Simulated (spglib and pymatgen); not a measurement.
# Lu(MnAl2)4: a form to analyse

A powder of Lu(MnAl2)4 is tetragonal.

Simulated powder pattern, Cu Kα, λ = 1.54184 Å (kinematic, ideal powder, no thermal factors, no anomalous dispersion; the 18 strongest lines at most, above 1 %, up to 2θ = 90°):

```csv
2θ (°),I/Imax (%)
14.29,56
19.87,58
28.53,74
28.82,42
32.30,33
35.25,50
40.37,100
41.00,82
41.20,67
48.01,23
55.32,17
59.05,37
59.69,14
66.28,20
74.54,23
74.96,20
87.28,14
88.91,19
```

Assign Miller indices and find the cell.

Centring I, a = b = 8.763 Å, c = 5.195 Å, α = β = γ = 90.00°. Lines: 14.29° (110), 19.87° (101), 28.53° (211), 28.82° (220), 32.30° (310), 35.25° (301), 40.37° (202), 41.00° (321), 41.20° (400), 48.01° (312), 55.32° (431)+(501), 59.05° (422), 59.69° (440), 66.28° (323), 74.54° (602), 74.96° (631), 87.28° (404), 88.91° (642). The structure behind the pattern has space group I4/mmm (No. 139); the lines alone need not fix it.

Coordinates from mp-1103523 of the Materials Project (computed, not measured). By spglib and pymatgen, symprec 0.01 Å.
